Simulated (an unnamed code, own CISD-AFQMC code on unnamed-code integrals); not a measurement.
H3NSi, SMILES `N[SiH]` (excited triplet) (charge 0, multiplicity 3). This triplet is an excited state, 1.81 eV above the relaxed singlet at the level composite: frozen-core CCSD(T) with HF/cc-pVQZ and the correlation energy extrapolated as X^-3 from cc-pVTZ and cc-pVQZ, plus CCSDT(Q) minus CCSD(T) in cc-pVDZ // PBE0-D3(BJ)/def2-TZVP (unnamed code).

Cartesian coordinates (Å):
```xyz
5

N     -0.6336     0.0337    -0.0622
Si     0.9503    -0.1780     0.5700
H     -1.2218    -0.7563    -0.2761
H     -1.1783     0.8537     0.1541
H      2.0834     0.0469    -0.3859
```
Charge 0, spin multiplicity 3.

Frozen-core correlation energies in cc-pVDZ at a geometry from PBE0-D3(BJ)/def2-TZVP, on an HF energy of -345.06866 Ha (<S^2> = 2.01). Wave-function levels are from the unnamed code, the walk from an own CISD-AFQMC code on the unnamed code integrals (time step 0.005/Ha, trial state from CCSD amplitudes, largest double 0.03).

| level | correlation energy (mHa) |
|---|---|
| MP2 | -240.7 |
| CCSD | -267.2 |
| CCSD(T) | -274.1 |
| CCSDT(Q) | -275.5 |

Problem. What correlation energy does phaseless AFQMC give, and where does it lie among these levels?

Solution. -275.9 ± 0.3 mHa (one standard error). AFQMC minus each level: MP2 -35.1 mHa, CCSD -8.7 mHa, CCSD(T) -1.8 mHa, CCSDT(Q) -0.4 mHa.
